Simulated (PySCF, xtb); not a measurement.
SiClI3, SMILES Cl[Si](I)(I)I.

Harmonic wavenumbers (cm⁻¹) from GFN2-xTB (xtb) at its own minimum, in rising order: 64, 64, 99, 117, 117, 235, 447, 447, 536.

### Question
What does PBE-D3(BJ)/def2-SVP (PySCF) give at its own minimum? (Estimate from the structure and the level; the computed values follow.)

### Answer
67, 67, 108, 125, 125, 213, 409, 409, 554. Paired by order, the mean absolute difference is 17 cm⁻¹ and the zero-point energies are 3.0 and 3.0 kcal/mol.
